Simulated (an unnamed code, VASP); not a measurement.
# Ti2NOF (Ti2NOF MXene bilayer, like faces together) in two plane-wave programs

One calculation is typed for both programs; each brings its own data sets. How far apart do they land? Of the first pair: The structure shown is the start of the unnamed-code relaxation below; VASP solves that cell, so the two are compared at the walk's first step.

Method: plane waves, with VASP 6.6.1 beside it; PBE with D4, in the unnamed code.

## (1) Set-up

The cell holds 10 atoms: 2 F, 4 Ti, 2 N and 2 O. Cell: a = 3.029 Å, b = 3.029 Å, c = 54.988 Å, α = 90.0°, β = 90.0°, γ = 120.0°. Vacuum lies along c.

## (2) the unnamed code: relaxation, PBE with D4

The unnamed code runs on its PAW soft_1 files.

The two programs are compared at the cell with which this relaxation starts, whose forces are those of its first step.

input.yaml

```yaml
crystal:
  lattice:
    - [3.02874, 0.0, 0.0]
    - [-1.51437, 2.6229657815, 0.0]
    - [0.0, 0.0, 54.9882276029]
  atoms:
    - { symbol: F, position: [0.3333333333, 0.6666666667, 0.3909927804] }
    - { symbol: Ti, position: [0.6666666667, 0.3333333333, 0.4090172389] }
    - { symbol: "N", position: [0.0, 0.0, 0.4307502563] }
    - { symbol: Ti, position: [0.3333333333, 0.6666666667, 0.4524832738] }
    - { symbol: O, position: [0.6666666667, 0.3333333333, 0.4736307195] }
    - { symbol: F, position: [0.6666666667, 0.3333333333, 0.6090072196] }
    - { symbol: Ti, position: [0.0, 0.0, 0.5909827611] }
    - { symbol: "N", position: [0.3333333333, 0.6666666667, 0.5692497437] }
    - { symbol: Ti, position: [0.6666666667, 0.3333333333, 0.5475167262] }
    - { symbol: O, position: [0.0, 0.0, 0.5263692805] }
  periodic: [true, true, false]
kpoints:
  mp_grid: { grid: [12, 12, 1] }
hamiltonian:
  xc: pbe
  dispersion: d4
  pseudopotentials: { kind: paw, paw: { folder: soft_1 } }
scf:
  occupations: { method: fermi_dirac, width: 0.05 }
  convergence: { dr2_threshold: 1.0e-09 }
relax:
  f_tol: 0.004
  max_steps: 90
  cell: {}
output:
  write_potential: true
  write_density: true
  volumetric_format: npy
```

On the command line:

```
dft run input.yaml --threads 4 --pin off --max-ram 6144MiB --backend cpu --events-out ev --progress --plain --runs-dir out
```

Numbers of over 12 decimals in the logs are rounded to 6 here.

Output:

```text
Warning: relax.cell: scf.convergence.dr2_threshold = 1e-9 eV is looser than the 2.06832867255e-10 eV advised for a relaxation that steers and ends on the stress (1e-10 eV for each atom of the cell: 10, times the square of relax.cell.stress_2d_tol = 0.05 N/m over 22.0 Å (the atoms' height at the walk's start and 5 Å past either face), 2.274e-2 GPa, over a crystal's default 0.05). What an SCF threshold leaves in a stress goes as its square root, and in the free energy as the threshold itself, and one threshold admits the most on a small cell: [figures from the program's tests cut] Set scf.convergence.dr2_threshold to 2.06832867255e-10 eV or tighter. [rest of the remark cut]
Engine: dft, aarch64-unknown-linux-gnu
Pseudopotentials: kind: paw
Pseudopotential: F, paw, valence charge 7, recommended cutoff 420 eV (normal), soft_1/F.paw
Pseudopotential: Ti, paw, valence charge 12, recommended cutoff 420 eV (normal), soft_1/Ti.paw
Pseudopotential: N, paw, valence charge 5, recommended cutoff 420 eV (normal), soft_1/N.paw
Pseudopotential: O, paw, valence charge 6, recommended cutoff 420 eV (normal), soft_1/O.paw
Functional definition: PBE
  parameter kappa = 0.804
  parameter beta = 0.066725
  exchange = pbe_x(kappa = kappa, mu = beta*pi^2/3)
  correlation = pbe_c(beta = beta)
Crystal: 10 atoms, lattice volume = 436.842 Å³
Basis set: ecut = 420 eV, 8427 PW (Γ), exchange–correlation on 48×48×750 points (8 copies of the dense FFT grid, shifted against one another)
Bands: 52, of which v1, the nominal top of the filled ones, is band 42 counted from 1 (41 counted from 0)
Symmetry: 6 space group operations
Space group: P3m1 (ITA 156), of the structure as read, at distance tolerance 7.6e-5 Å
k-points: 19 of 144 (time reversal used)
Non-local potential: F, projectors of the file, l = 0: 2, l = 1: 2, l = 2: 1
Non-local potential: Ti, projectors of the file, l = 0: 3, l = 1: 2, l = 2: 3, l = 3: 1
Non-local potential: N, projectors of the file, l = 0: 2, l = 1: 2, l = 2: 1
Non-local potential: O, projectors of the file, l = 0: 2, l = 1: 2, l = 2: 1
PAW form: soft (Blöchl's): semilocal exchange-correlation on the pseudo side does not see the compensation charge
PAW one-centre angular grid: F, 110 points (default); XC on 64 Gauss nodes
PAW one-centre angular grid: Ti, 590 points (default); XC on 64 Gauss nodes
PAW one-centre angular grid: N, 110 points (default); XC on 64 Gauss nodes
PAW one-centre angular grid: O, 110 points (default); XC on 64 Gauss nodes
Initial density: superposition of atomic densities (neutral atoms: chi_scale 0, normalization atom)
Initial wavefunctions: pseudopotential atomic-orbital guess
Functional: x = pbe(κ = 0.804, μ = 0.219515), c = pbe(β = 0.066725)
SCF iter   1: F=—  HF=-13543.540465 eV  |F-HF|=—  |Δ(HF+E_count)|=         —  Δρ=9.10e-2  dr2=6.46e1  ethr=3.10e-3  ⟨swp⟩=10.8  Hψ=5661  notcnv=0
preconditioner: auto → LDOS  [metal: Δε(μ)=0.066 eV  Ē_g=10.743 eV  σ=0.050 eV  W_gap=0.31  n_scr=36 (ndim 8)  ℏωp=12.3 eV  f_vac=0.725  D(μ)=4.00/eV (n_scr^D=22)  β→1.0]
SCF iter   2: F=—  HF=-13547.188559 eV  |F-HF|=—  |Δ(HF+E_count)|=    3.65e0  Δρ=1.42e-1  dr2=6.70e2  ethr=3.10e-3  ⟨swp⟩=16.0  Hψ=7213  notcnv=0  defer=62  recentre
SCF iter   3: F=—  HF=-13534.666416 eV  |F-HF|=—  |Δ(HF+E_count)|=    1.25e1  Δρ=4.14e-2  dr2=2.28e1  ethr=3.10e-3  ⟨swp⟩=9.4  Hψ=4810  notcnv=0  defer=30
SCF iter   4: F=—  HF=-13534.003789 eV  |F-HF|=—  |Δ(HF+E_count)|=   6.63e-1  Δρ=1.11e-2  dr2=4.25e0  ethr=3.10e-3  ⟨swp⟩=6.5  Hψ=3149  notcnv=0  defer=65
SCF iter   5: F=—  HF=-13533.484109 eV  |F-HF|=—  |Δ(HF+E_count)|=   5.20e-1  Δρ=4.42e-3  dr2=2.59e0  ethr=3.10e-3  ⟨swp⟩=4.3  Hψ=2012  notcnv=0  defer=30
SCF iter   6: F=—  HF=-13533.166568 eV  |F-HF|=—  |Δ(HF+E_count)|=   3.18e-1  Δρ=4.12e-3  dr2=2.09e0  ethr=3.09e-3  ⟨swp⟩=1.9  Hψ=1083  notcnv=0  defer=25
SCF iter   7: F=—  HF=-13532.643649 eV  |F-HF|=—  |Δ(HF+E_count)|=   5.23e-1  Δρ=3.27e-3  dr2=1.04e0  ethr=2.49e-3  ⟨swp⟩=3.4  Hψ=1391  notcnv=0  defer=30
SCF iter   8: F=—  HF=-13532.361274 eV  |F-HF|=—  |Δ(HF+E_count)|=   2.82e-1  Δρ=1.41e-3  dr2=3.73e-1  ethr=1.24e-3  ⟨swp⟩=4.3  Hψ=1805  notcnv=0  defer=34
SCF iter   9: F=—  HF=-13532.129809 eV  |F-HF|=—  |Δ(HF+E_count)|=   2.31e-1  Δρ=2.50e-3  dr2=3.23e-2  ethr=4.45e-4  ⟨swp⟩=4.5  Hψ=1937  notcnv=0  defer=39
[...]
SCF iter   2: F=—  HF=-13533.885497 eV  |F-HF|=—  |Δ(HF+E_count)|=   7.01e-5  Δρ=2.35e-6  dr2=1.23e-8  ethr=9.93e-12  ⟨swp⟩=6.3  Hψ=4141  notcnv=0
SCF iter   3: F=—  HF=-13533.885497 eV  |F-HF|=—  |Δ(HF+E_count)|=   6.92e-9  Δρ=6.25e-7  dr2=1.11e-9  ethr=9.93e-12  ⟨swp⟩=3.4  Hψ=2113  notcnv=0
SCF iter   4: F=-13533.885497 eV  HF=-13533.885497 eV  |F-HF|=5.26e-10  |Δ(HF+E_count)|=  9.00e-10  Δρ=3.63e-7  dr2=3.98e-10  ethr=1.19e-12  ⟨swp⟩=17.5  Hψ=8185  notcnv=0
SCF 10 converged in 4 iterations: F = -13533.885497 eV  dr2 = 3.98e-10
relax step  10: F+E_penalty+E_count = -13533.88549686 eV  Δ(F+E_penalty+E_count) = +1.441e-4 eV  max|allowed force component| = 8.445e-4 eV/Å  Δτ_max = 0.0000 Å  P = -0.010 N/m  Ω = 424.060 Å³  fix = [c, alpha, beta]  reactions: c -0.000 N/m  stress off target by 1.05e-2 N/m on what of the cell is left free  SCF on the basis re-selected at this cell (its energy is not comparable with the rows above)  (4 SCF iters)
basis re-selected at this cell: Δ(F+E_penalty+E_count) = +1.441e-4 eV, ΔP = -0.003 N/m vs the last step (what re-selecting the basis moved, of the pressure what is left beyond the Pulay correction that the steps carried, after the strain that the cell walked since its last selection, with what the two solves' SCF thresholds leave and, on support functions, any second-order correction that the steps lacked; it is no m [...]
WARN: The output density's exchange-correlation potential varies sharply where the density is thin. Do not read a vacuum level from v_tot or v_xc, or from such a field of the output density. On a cell that repeats whose density bears no net charge and no dipole along the vacuum's axis use v_es (v_loc + v_h of the components); under efield.dipole_correction with no amplitude use v_es + v_field, which holds any externa [...]
SCF converged after 4 iterations
Free energy (F): -13533.885497 eV
Harris-Foulkes:  -13533.885497 eV  (|F-HF|=5.26e-10)
Internal energy: -13533.846284 eV  (E = F + TS)
E sigma→0 (E₀):  -13533.865891 eV
Entropy (-TS):   -0.039212 eV (-3.921 meV/atom)
Fermi energy:    -4.516432 eV
--- Per-component energies (eV) ---
  E_band       = -2112.795416
  E_kinetic    = 2117.776439
  E_local      = -771415.850234  (includes V_loc(G=0)·N_el)
  E_nonlocal   = 588.261612
  E_hartree    = 384338.939775
  E_xc         = -885.708334
  E_vxc        = -1119.714043  (∫ρ·V_xc dr)
  E_paw        = -5156.262167  (= ΣΔE_a)
  E_vpaw       = -961.152781  (= ΣTr[D̂ρ^β])
  E_aug_tail   = 0.004389  (compensation charges beyond the density's cutoff)
  E_ewald      = 376880.928161
  E_disp       = -1.935926  (pairwise vdW)
  E_smearing   = -0.039212  (= −TS)
  E_closure    = -0.000000  (closes the sum)
  Σ components = -13533.885497   (vs F -13533.885497, Δ=0.00e0)
--- Forces (eV/Å), atoms counted from 1 ---
  atom   1  F     -0.00000000     0.00000000     0.00002330
  atom   2  Ti     0.00000000    -0.00000000     0.00031381
  atom   3  N     -0.00000000     0.00000000    -0.00009073
  atom   4  Ti     0.00000000    -0.00000000    -0.00083015
  atom   5  O      0.00000000    -0.00000000     0.00052906
  atom   6  F     -0.00000000     0.00000000    -0.00001805
  atom   7  Ti     0.00000000    -0.00000000    -0.00038108
  atom   8  N     -0.00000000     0.00000000     0.00023664
  atom   9  Ti     0.00000000    -0.00000000     0.00084475
  atom  10  O      0.00000000    -0.00000000    -0.00062538
  max |Σ_I F_I| component: 2.16e-6 eV/Å
--- 2D stress c σ (N/m, compression-positive) ---
       -0.010463       0.000000      -0.000000
        0.000000      -0.010463       0.000000
       -0.000000       0.000000      -0.000000
  P = ½ c Tr σ = -0.0105 N/m
--- Band table (eV; the first three rows and the last of 19) ---
  k-point 0: bands = [... 38 lower, -7.8547, -7.8319, -4.5679, -4.5679, -4.5635, -4.5635, -4.1248, -4.0223, ... 6 higher]
  k-point 1: bands = [... 38 lower, -7.9257, -7.7037, -4.6708, -4.6694, -4.4676, -4.4633, -4.0939, -4.0215, ... 6 higher]
  k-point 2: bands = [... 38 lower, -7.9096, -7.6980, -4.9393, -4.9154, -4.1955, -4.1915, -4.0258, -4.0115, ... 6 higher]
  k-point 18: bands = [... 38 lower, -8.2288, -8.1412, -4.1367, -4.1333, -3.9103, -3.9075, -3.5519, -3.5486, ... 6 higher]
  the weakly bound empty levels are not read free of the cell's end (no_gap_told)
--- Relaxed structure (8 steps of the walk, 8 accepted, 2 SCFs on fresh bases) ---
  F+E_penalty+E_count = -13533.88549686 eV   max|allowed force component| = 8.445e-4 eV/Å   (the final SCF, on the basis selected at the relaxed cell)
  cell:  # Å, volume = 424.0597 Å³
    - [2.984100, -3.304044980617864e-18, 0]
    - [-1.492050, 2.584306, 0]
    - [0, 0, 54.9882276029]
  atoms:
    - { symbol: F, position: [0.333333, 0.666667, 0.392587] }
    - { symbol: Ti, position: [0.666667, 0.333333, 0.415729] }
    - { symbol: N, position: [-1.7763568395198104e-17, -2.220446049258458e-17, 0.436165] }
    - { symbol: Ti, position: [0.333333, 0.666667, 0.459095] }
    - { symbol: O, position: [0.666667, 0.333333, 0.476275] }
    - { symbol: F, position: [0.666667, 0.333333, 0.607414] }
    - { symbol: Ti, position: [-1.776356839519815e-17, -2.220446049258397e-17, 0.584276] }
    - { symbol: N, position: [0.333333, 0.666667, 0.563826] }
    - { symbol: Ti, position: [0.666667, 0.333333, 0.540871] }
    - { symbol: O, position: [-1.776356839519819e-17, -2.2204460492583343e-17, 0.523762] }
```

The job ended after 2.7 min (4 threads of Arm Neoverse V1, shared host; peak memory 1 GiB).

In the SCF lines HF is the Harris–Foulkes energy and dr2 the Hartree energy of the density residual, in eV; the loop may stop once dr2 is under the threshold and the program's other checks hold. Hψ counts applications of the Hamiltonian.

(Part 1 of 2 ends here.)

[Lines on the potential files, build, host, timing and source positions are cut from VASP's logs without a mark.]

[Logs are printed without paths, hosts, clocks, repeated set-up lines and the standing remarks that a program may print on its own settings, such as how far it seeks lower states.]

[Hosts, paths, dates, database ids (printed as entryN), source tags and the programs' standing remarks are cut or masked in the printed files.]

[VASP runs that did not converge can be left out without a line of their own.]
